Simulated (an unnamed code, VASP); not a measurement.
# HfCl2 (2H-HfCl2 6 layers, 2H (AA')): VASP beside the unnamed code

Wanted: the spread between two codes on one cell, functional and k mesh. Of the first pair: The structure shown is the start of the unnamed-code relaxation below; VASP solves that cell, so the two are compared at the walk's first step.

Main program and level: unnamed code; plane waves, with VASP 6.6.1 beside it; PBE with D3(BJ).

## (1) Set-up

The cell holds 18 atoms: 12 Cl and 6 Hf. Its edges and angles: a = 3.561 Å, b = 3.561 Å, c = 104.151 Å, α = 90.0°, β = 90.0°, γ = 120.0°. Vacuum lies along c.

## (2) the unnamed code: relaxation, PBE with D3(BJ)

The unnamed code runs on its default PAW (the set named soft_2) files.

The two programs are compared at the cell with which this relaxation starts, whose forces are those of its first step.

Input file input.yaml:

```yaml
crystal:
  lattice:
    - [3.5607, 0.0, 0.0]
    - [-1.78035, 3.0836566553, 0.0]
    - [0.0, 0.0, 104.1507207637]
  atoms:
    - { symbol: Cl, position: [0.3333333333, 0.6666666667, 0.3245296792] }
    - { symbol: Hf, position: [0.0, 0.0, 0.3413728342] }
    - { symbol: Cl, position: [0.3333333333, 0.6666666667, 0.3582159892] }
    - { symbol: Cl, position: [0.0, 0.0, 0.3879805456] }
    - { symbol: Hf, position: [0.3333333333, 0.6666666667, 0.4048237005] }
    - { symbol: Cl, position: [0.0, 0.0, 0.4216668555] }
    - { symbol: Cl, position: [0.3333333333, 0.6666666667, 0.4514314119] }
    - { symbol: Hf, position: [0.0, 0.0, 0.4682745669] }
    - { symbol: Cl, position: [0.3333333333, 0.6666666667, 0.4851177218] }
    - { symbol: Cl, position: [0.0, 0.0, 0.5148822782] }
    - { symbol: Hf, position: [0.3333333333, 0.6666666667, 0.5317254331] }
    - { symbol: Cl, position: [0.0, 0.0, 0.5485685881] }
    - { symbol: Cl, position: [0.3333333333, 0.6666666667, 0.5783331445] }
    - { symbol: Hf, position: [0.0, 0.0, 0.5951762995] }
    - { symbol: Cl, position: [0.3333333333, 0.6666666667, 0.6120194544] }
    - { symbol: Cl, position: [0.0, 0.0, 0.6417840108] }
    - { symbol: Hf, position: [0.3333333333, 0.6666666667, 0.6586271658] }
    - { symbol: Cl, position: [0.0, 0.0, 0.6754703208] }
  periodic: [true, true, false]
kpoints:
  mp_grid: { grid: [12, 12, 1] }
hamiltonian:
  xc: pbe
  dispersion: d3bj
scf:
  occupations: { method: fermi_dirac, width: 0.05 }
  convergence: { dr2_threshold: 1.0e-09 }
relax:
  f_tol: 0.004
  max_steps: 90
  cell: {}
output:
  write_potential: true
  write_density: true
  volumetric_format: npy
```

Command:

```console
> dft run input.yaml --threads 4 --pin off --max-ram 16384MiB --backend cpu --events-out ev --progress --plain --runs-dir out
```

Numbers of over 12 decimals in the logs are rounded to 6 here.

The log of the run:

```text
Warning: relax.cell: scf.convergence.dr2_threshold = 1e-9 eV is looser than the 8.30653091148e-11 eV advised for a relaxation that steers and ends on the stress (1e-10 eV for each atom of the cell: 18, times the square of relax.cell.stress_2d_tol = 0.05 N/m over 46.6 Å (the atoms' height at the walk's start and 5 Å past either face), 1.074e-2 GPa, over a crystal's default 0.05). What an SCF threshold leaves in a stress goes as its square root, and in the free energy as the threshold itself, and one threshold admits the most on a small cell: [figures from the program's tests cut] Set scf.convergence.dr2_threshold to 8.30653091148e-11 eV or tighter. [rest of the remark cut]
Engine: dft, aarch64-unknown-linux-gnu
Pseudopotentials: kind: paw
Pseudopotential: Cl, paw, valence charge 7, recommended cutoff 420 eV (normal), Cl.paw
Pseudopotential: Hf, paw, valence charge 26, recommended cutoff 420 eV (normal), Hf.paw
Functional definition: PBE
  parameter kappa = 0.804
  parameter beta = 0.066725
  exchange = pbe_x(kappa = kappa, mu = beta*pi^2/3)
  correlation = pbe_c(beta = beta)
Crystal: 18 atoms, lattice volume = 1143.572 Å³
Basis set: ecut = 420 eV, 22051 PW (Γ), exchange–correlation on 48×48×1440 points (8 copies of the dense FFT grid, shifted against one another)
Bands: 144, of which v1, the nominal top of the filled ones, is band 120 counted from 1 (119 counted from 0)
Symmetry: 12 space group operations
Space group: P-3m1 (ITA 164), of the structure as read, at distance tolerance 1.0e-4 Å
k-points: 19 of 144
Non-local potential: Cl, projectors of the file, l = 0: 2, l = 1: 2, l = 2: 2
Non-local potential: Hf, projectors of the file, l = 0: 3, l = 1: 2, l = 2: 2, l = 3: 3
PAW form: soft (Blöchl's): semilocal exchange-correlation on the pseudo side does not see the compensation charge
PAW one-centre angular grid: Cl, 110 points (default); XC on 64 Gauss nodes
PAW one-centre angular grid: Hf, 590 points (default); XC on 64 Gauss nodes
Initial density: superposition of atomic densities (neutral atoms: chi_scale 0, normalization atom), corrected by the library's trained network
Initial wavefunctions: pseudopotential atomic-orbital guess
Functional: x = pbe(κ = 0.804, μ = 0.219515), c = pbe(β = 0.066725)
SCF iter   1: F=—  HF=-107311.731697 eV  |F-HF|=—  |Δ(HF+E_count)|=         —  Δρ=2.61e-3  dr2=9.89e-2  ethr=1.77e-3  ⟨swp⟩=10.5  Hψ=14572  notcnv=0
preconditioner: auto → Resta (q_TF=auto, 2.103 Å⁻¹)  ε∞=2.5  [insulator: Δε(μ)=0.985 eV  Ē_g=12.410 eV  σ=0.050 eV  W_gap=1.00  n_scr=170 (ndim 8)  ℏωp=15.2 eV  f_vac=0.628  D(μ)=0.00/eV (n_scr^D=0)  ε∞_Penn≈2.5  vacuum switching on, ρ_ref=1.1e-2 e/Å³]
SCF iter   2: F=—  HF=-107311.729559 eV  |F-HF|=—  |Δ(HF+E_count)|=   2.14e-3  Δρ=1.29e-3  dr2=2.16e-2  ethr=4.12e-5  ⟨swp⟩=3.1  Hψ=7551  notcnv=0  defer=181
SCF iter   3: F=—  HF=-107311.732793 eV  |F-HF|=—  |Δ(HF+E_count)|=   3.23e-3  Δρ=4.48e-4  dr2=4.69e-3  ethr=9.01e-6  ⟨swp⟩=3.1  Hψ=5203  notcnv=0  defer=181
SCF iter   4: F=—  HF=-107311.731927 eV  |F-HF|=—  |Δ(HF+E_count)|=   8.65e-4  Δρ=1.73e-4  dr2=4.20e-4  ethr=1.95e-6  ⟨swp⟩=3.0  Hψ=5755  notcnv=0  defer=181
SCF iter   5: F=—  HF=-107311.731957 eV  |F-HF|=—  |Δ(HF+E_count)|=   3.00e-5  Δρ=4.90e-5  dr2=3.15e-5  ethr=1.75e-7  ⟨swp⟩=3.1  Hψ=5747  notcnv=0  defer=181
SCF iter   6: F=—  HF=-107311.731878 eV  |F-HF|=—  |Δ(HF+E_count)|=   7.94e-5  Δρ=1.45e-5  dr2=4.02e-6  ethr=1.31e-8  ⟨swp⟩=3.1  Hψ=5905  notcnv=0  defer=181
SCF iter   7: F=—  HF=-107311.732348 eV  |F-HF|=—  |Δ(HF+E_count)|=   4.70e-4  Δρ=7.42e-6  dr2=6.25e-7  ethr=1.67e-9  ⟨swp⟩=3.0  Hψ=5354  notcnv=0  defer=187
SCF iter   8: F=—  HF=-107311.732349 eV  |F-HF|=—  |Δ(HF+E_count)|=   6.80e-7  Δρ=2.33e-6  dr2=1.12e-7  ethr=2.60e-10  ⟨swp⟩=3.2  Hψ=6259  notcnv=0  defer=187
SCF iter   9: F=—  HF=-107311.732349 eV  |F-HF|=—  |Δ(HF+E_count)|=   6.54e-8  Δρ=9.33e-7  dr2=1.00e-8  ethr=4.67e-11  ⟨swp⟩=2.9  Hψ=5638  notcnv=0  defer=187
SCF iter  10: F=-107311.732349 eV  HF=-107311.732349 eV  |F-HF|=4.37e-10  |Δ(HF+E_count)|=   1.08e-9  Δρ=2.97e-7  dr2=7.22e-10  ethr=1.00e-12  ⟨swp⟩=9.2  Hψ=24109  notcnv=0
SCF 1 converged in 10 iterations: F = -107311.732349 eV  dr2 = 7.22e-10
  greatest PAW one-centre occupation: 0.998 electrons in one spin orbital (limit 2), on the Hf atom at site 16 (counted from 0), in its partial waves of l = 3
[...]
atom   9  Cl     0.00000000     0.00000000     0.00241591
  atom  10  Cl     0.00000000    -0.00000000    -0.00241591
  atom  11  Hf     0.00000000     0.00000000     0.00019912
  atom  12  Cl     0.00000000    -0.00000000     0.00163346
  atom  13  Cl     0.00000000     0.00000000    -0.00095267
  atom  14  Hf    -0.00000000    -0.00000000     0.00046696
  atom  15  Cl     0.00000000     0.00000000    -0.00032429
  atom  16  Cl    -0.00000000    -0.00000000     0.00026737
  atom  17  Hf     0.00000000     0.00000000    -0.00021766
  atom  18  Cl    -0.00000000    -0.00000000     0.00035830
  max |Σ_I F_I| component: 6.94e-18 eV/Å
--- 2D stress c σ (N/m, compression-positive) ---
       -0.046382      -0.000000      -0.000000
       -0.000000      -0.046382       0.000000
       -0.000000       0.000000      -0.000000
  P = ½ c Tr σ = -0.0464 N/m
--- Band table (eV; the first three rows and the last of 19) ---
  k-point 0: bands = [... 116 lower, -4.6024, -4.4644, -4.3449, -4.2655, -2.3744, -2.3744, -2.3646, -2.3646, ... 20 higher]
  k-point 1: bands = [... 116 lower, -4.5751, -4.4676, -4.3757, -4.3153, -2.4887, -2.4876, -2.4762, -2.4645, ... 20 higher]
  k-point 2: bands = [... 116 lower, -4.5741, -4.5427, -4.5184, -4.5037, -2.7524, -2.7141, -2.6468, -2.5600, ... 20 higher]
  k-point 18: bands = [... 116 lower, -3.7197, -3.6989, -3.6790, -3.6645, -1.6527, -1.5592, -1.4176, -1.2502, ... 20 higher]
  the weakly bound empty levels are not read free of the cell's end (no_gap_told)
--- Relaxed structure (9 steps of the walk, 9 accepted, 1 SCFs on fresh bases) ---
  F+E_penalty+E_count = -107314.27323289 eV   max|allowed force component| = 2.416e-3 eV/Å   (the final SCF, on the basis selected at the relaxed cell)
  cell:  # Å, volume = 991.7923 Å³
    - [3.315995, 0.0, 0]
    - [-1.657998, 2.871736, 0]
    - [0, 0, 104.1507207637]
  atoms:
    - { symbol: Cl, position: [0.333333, 0.666667, 0.326951] }
    - { symbol: Hf, position: [1.7672438219323104e-17, -5.08852219630634e-17, 0.343618] }
    - { symbol: Cl, position: [0.333333, 0.666667, 0.360240] }
    - { symbol: Cl, position: [1.5341037170740728e-17, -5.08852219630634e-17, 0.389604] }
    - { symbol: Hf, position: [0.333333, 0.666667, 0.406212] }
    - { symbol: Cl, position: [1.3564803514365352e-17, -5.08852219630634e-17, 0.422817] }
    - { symbol: Cl, position: [0.333333, 0.666667, 0.452131] }
    - { symbol: Hf, position: [1.0979892154877486e-17, -5.08852219630634e-17, 0.468735] }
    - { symbol: Cl, position: [0.333333, 0.666667, 0.485339] }
    - { symbol: Cl, position: [8.421943930093806e-18, -5.08852219630634e-17, 0.514661] }
    - { symbol: Hf, position: [0.333333, 0.666667, 0.531265] }
    - { symbol: Cl, position: [6.6270188969410376e-18, -5.08852219630634e-17, 0.547869] }
    - { symbol: Cl, position: [0.333333, 0.666667, 0.577183] }
    - { symbol: Hf, position: [4.047339868339892e-18, -5.0885221963063393e-17, 0.593788] }
    - { symbol: Cl, position: [0.333333, 0.666667, 0.610396] }
    - { symbol: Cl, position: [1.6613563298293136e-18, -5.08852219630634e-17, 0.639760] }
    - { symbol: Hf, position: [0.333333, 0.666667, 0.656382] }
    - { symbol: Cl, position: [1.7059939827662734e-19, -5.08852219630634e-17, 0.673049] }
```

Wall time 14 min (4 threads of Arm Neoverse V1, shared host); peak memory 4.3 GiB.

(Continued in part 2 of 3.)

[Lines on the potential files, build, host, timing and source positions are cut from VASP's logs without a mark.]

[Logs are printed without paths, hosts, clocks, repeated set-up lines and the standing remarks that a program may print on its own settings, such as how far it seeks lower states.]

[Hosts, paths, dates, database ids (printed as entryN), source tags and the programs' standing remarks are cut or masked in the printed files.]

[VASP runs that did not converge can be left out without a line of their own.]
